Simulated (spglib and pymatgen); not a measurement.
Simulated powder pattern, Fe Kα, λ = 1.93735 Å (kinematic, ideal powder, no thermal factors, no anomalous dispersion; the 14 strongest lines at most, above 1 %, up to 2θ = 90°):

| 2θ (°) | I/Imax (%) |
|---|---|
| 32.29 | 30 |
| 34.82 | 100 |
| 36.44 | 41 |
| 39.25 | 45 |
| 39.41 | 13 |
| 40.92 | 28 |
| 41.42 | 11 |
| 42.15 | 12 |
| 49.43 | 11 |
| 58.11 | 37 |
| 58.15 | 21 |
| 59.26 | 20 |
| 76.45 | 11 |
| 83.11 | 13 |

To which candidate does the pattern belong?
A) Ba4In2Te2Se5, P4/mbm (No. 127), a = b = 8.7622 Å, c = 11.4925 Å, α = β = γ = 90.00°
B) Ba2YbInSe5, Cmc2₁ (No. 36), a = 4.3678 Å, b = 19.0177 Å, c = 13.4256 Å, α = β = γ = 90.00°
C) Ba2SmInSe5, Cmc2₁ (No. 36), a = 4.3520 Å, b = 19.1609 Å, c = 13.5048 Å, α = β = γ = 90.00°
D) Ba2InSbSe5, Cmc2₁ (No. 36), a = 4.3490 Å, b = 19.3817 Å, c = 13.3821 Å, α = β = γ = 90.00°

A, Ba4In2Te2Se5, P4/mbm (No. 127), a = b = 8.7622 Å, c = 11.4925 Å, α = β = γ = 90.00°

Other candidates: Ba2SmInSe5, DFT-relaxed, Materials Project mp-1188304; Ba2YbInSe5, DFT-relaxed, Materials Project mp-1188896; Ba2InSbSe5, DFT-relaxed, Materials Project mp-1189339.

Coordinates from mp-1193105 of the Materials Project (computed, not measured). Worked out with spglib and pymatgen to 0.01 Å.
